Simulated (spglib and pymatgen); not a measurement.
Space group P4/mbm (No. 127); a = 7.811 Å, b = 7.811 Å, c = 3.806 Å, α = 90.00°, β = 90.00°, γ = 90.00°

```tsv
atom	site	symmetry	x	y	z
Nd	4h	m.2m	0.3297	0.1703	0.5000
Mg	2a	4/m..	0.0000	0.0000	0.0000
Cu	4g	m.2m	0.1210	0.3790	0.0000
```

Task: Describe the stacking of atomic layers parallel to (001) and the surface mesh of an ideal cut.

Result: Surface mesh 7.811 Å × 7.811 Å, angle 90.0°, area 61.02 Å². The stacking repeats (up to a lateral shift) every 3.806 Å. Layers (atoms within 0.1 Å grouped), per mesh:

| layer | height (Å) | atoms | gap to next (Å) |
|---|---|---|---|
| 1 | 0.00 | Cu4 Mg2 | 1.90 |
| 2 | 1.90 | Nd4 | 1.90 |

The structure is the DFT-relaxed one (GGA, GGA+U or r2SCAN) of Materials Project entry mp-16638. By spglib and pymatgen, symprec 0.01 Å.
